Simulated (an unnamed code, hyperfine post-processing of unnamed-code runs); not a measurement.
# Reading the 119Sn spectrum of Li2FeSnO4

Calculated values: DFT, PBEsol+U, plane-wave PAW, default files (PAW set soft_2), collinear spin, scalar-relativistic (unnamed code), contact and point-dipole shifts scaled to 320 K with Θ = 0 K (a pure Curie law); spin-only moments, above the ordering temperature.

```xyz
16
Lattice="6.1574 0.0000 0.0000 -2.9544 5.4089 0.0000 -2.9540 -1.8286 5.0914" Properties=species:S:1:pos:R:3 pbc="T T T"
Sn   -1.4770   -0.9143    2.5457
Sn    1.6015    2.7045    0.0000
Fe    0.0000    0.0000    0.0000
Fe    3.0787    0.0000    0.0000
O    -4.4628    2.8505    3.7802
O     1.6323    0.9861    1.1292
O    -1.3833    2.5943    3.9622
O     4.7118    0.7298    1.3112
O    -2.8611    0.0322    3.8610
O     0.0316   -0.0422    3.7564
O     0.2173    3.6226    1.3350
O     3.1100    3.5482    1.2304
Li   -2.9542    1.7902    2.5457
Li    0.1245    1.7902    2.5457
Li    1.6017   -0.9143    2.5457
Li   -1.4772    2.7045    0.0000
```

119Sn MAS at 7.05 T (112.6 MHz), 30 kHz, 320 K; contact and dipolar shift alone, no orbital or quadrupolar part; lines under 1.5 % of the strongest are left out. NMR lines, with heights relative to the strongest:

```csv
position (ppm),intensity
-5308.7,3.6
-5042.2,12
-4775.7,31
-4509.2,62
-4242.6,77
-3976.1,81
-3709.6,94
-3443.1,100
-3176.5,80
-2910.0,58
-2643.5,52
-2377.0,48
-2110.4,41
-1843.9,56
-1577.4,49
-1310.9,31
-1044.3,15
-777.8,5.7
-511.3,1.9
```

Q: Find the isotropic shifts among the lines and assign them to the Sn sites.

Sidebands are spaced by 267 ppm (the spinning rate over the resonance of 112.6 MHz). An isotropic line need not be the tallest: it is the area-weighted centre of its own family of sidebands, and the one that stays put when the rate is changed. Isotropic shifts: -3177 ppm for atom 1 and the 1 atom equivalent to it (4 Fe through links of 90 to 96° (8)), reduced anisotropy 2191 ppm.

Measured cost of this study's runs, whether or not they are used above (unnamed code, Li2FeSnO4, 16 atoms), all on 4 threads of Arm Neoverse V2, shared host:

| run | level | k-mesh | cutoff | runs | wall time |
| --- | --- | --- | --- | --- | --- |
| relaxation of atoms and fields at the nuclei | PBEsol+U, spin-polarised | 5×4×4 | 420 eV | 1 | 94 s |
| SCF and fields at the nuclei | PBEsol+U, spin-polarised | 5×5×5 | 420 eV | 3 | 57 to 77 s each |
| SCF and fields at the nuclei | LDA+U, spin-polarised | 5×5×5 | 420 eV | 1 | 63 s |
| SCF and fields at the nuclei | r2SCAN+U, spin-polarised | 5×5×5 | 500 eV | 1 | 2.1 min |
| SCF and fields at the nuclei (altered settings) | PBEsol+U, spin-polarised | 5×5×5 | 420 eV | 1 | 2.1 min |
| SCF and fields at the nuclei (altered settings) | revPBE+U, spin-polarised | 5×5×5 | 420 eV | 1 | 92 s |

[Logs are printed without paths, hosts, clocks, repeated set-up lines and the standing remarks that a program may print on its own settings, such as how far it seeks lower states.]

[Hosts, paths, dates, database ids (printed as entryN), source tags and the programs' standing remarks are cut or masked in the printed files.]
